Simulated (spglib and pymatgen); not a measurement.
## K3SnSb3: one structure

Input:

```
CELL_PARAMETERS angstrom
      8.93727    -2.20860     0.00000
      8.93727     2.20860     0.00000
     -0.70479     0.00000     7.00770
ATOMIC_POSITIONS crystal
  K  0.00254 0.00254 0.00095
  K  0.70591 0.70591 0.25050
  K  0.28990 0.28990 0.74791
  Sn 0.08433 0.08433 0.49206
  Sb 0.37243 0.37243 0.25292
  Sb 0.62555 0.62555 0.75180
  Sb 0.91933 0.91933 0.50385
```

Q: Determine the space group and list the independent atoms.

A: Monoclinic, point group m, Pearson symbol mS14; the primitive cell holds 7 atoms. Sites, in one of the equivalent choices of origin:

Space group Cm (No. 8); a = 17.8745 Å, b = 4.4172 Å, c = 7.0431 Å, α = 90.00°, β = 95.74°, γ = 90.00°

```
atom  site  symmetry       x       y       z
----  ----  --------  ------  ------  ------
K       2a         m  0.0025  0.0000  0.0009
K       2a         m  0.2059  0.5000  0.2505
K       2a         m  0.2899  0.0000  0.7479
Sn      2a         m  0.0843  0.0000  0.4921
Sb      2a         m  0.3724  0.0000  0.2529
Sb      2a         m  0.1256  0.5000  0.7518
Sb      2a         m  0.4193  0.5000  0.5039
```

The structure is the DFT-relaxed one (GGA, GGA+U or r2SCAN) of Materials Project entry mp-1223733. Worked out with spglib and pymatgen to 0.01 Å.
